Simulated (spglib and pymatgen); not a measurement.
**Ti3Sn in Pm-3m**

```cif
data_SnTi3
_chemical_formula_sum 'Ti3 Sn1'
_space_group_name_H-M_alt 'Pm-3m'
_space_group_IT_number 221
_space_group_name_Hall '-P 4 2 3'
_cell_length_a 4.15693
_cell_length_b 4.15693
_cell_length_c 4.15693
_cell_angle_alpha 90.000
_cell_angle_beta 90.000
_cell_angle_gamma 90.000
loop_
_atom_site_label
_atom_site_type_symbol
_atom_site_symmetry_multiplicity
_atom_site_Wyckoff_symbol
_atom_site_fract_x
_atom_site_fract_y
_atom_site_fract_z
_atom_site_occupancy
Ti1 Ti 3 c 0.00000 0.50000 0.50000 1
Sn1 Sn 1 a 0.00000 0.00000 0.00000 1
```

Decompose the zone-centre vibrations into irreducible representations and say which are IR or Raman active.

Point group m-3m, 4 atoms in the primitive cell, 12 modes. Γ = 3T1u + T2u. Acoustic: T1u. IR active: 2T1u. Raman active: none. Silent: T2u. (Labels as in phonopy's character tables, standard setting.)

Structure: Materials Project mp-570691, relaxed with DFT. (spglib and pymatgen; tolerance 0.01 Å.)
